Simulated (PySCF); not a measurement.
Gas-phase reaction: InI3 + 6 BrCl → InBr3 + 3 IBr + 3 Cl2

Computed with PySCF and rigid-rotor harmonic-oscillator thermochemistry at 1 bar. † marks an energy on the PBE0/def2-TZVP geometry and frequencies; other levels use their own. MP2 freezes the core. All species are closed-shell singlets. B3LYP is the form with VWN-RPA correlation. I, In: scalar-relativistic def2 core potential, no spin-orbit coupling. Br: all electrons, no relativistic terms. MP2 isn't extrapolated to the basis-set limit.

B3LYP/def2-TZVP† gives ΔH°(298 K) = -110 kJ.

What do MP2/def2-SVP†, PBE/def2-SVP, HF/def2-TZVP† give?

MP2/def2-SVP†: -113 kJ; PBE/def2-SVP: -83 kJ; HF/def2-TZVP†: -129 kJ. For scale, ΔH°(298 K) is -110 kJ at this level, -112 kJ at ωB97M-V/def2-TZVP†, and runs from -129 to -18 kJ over the 18 levels computed.
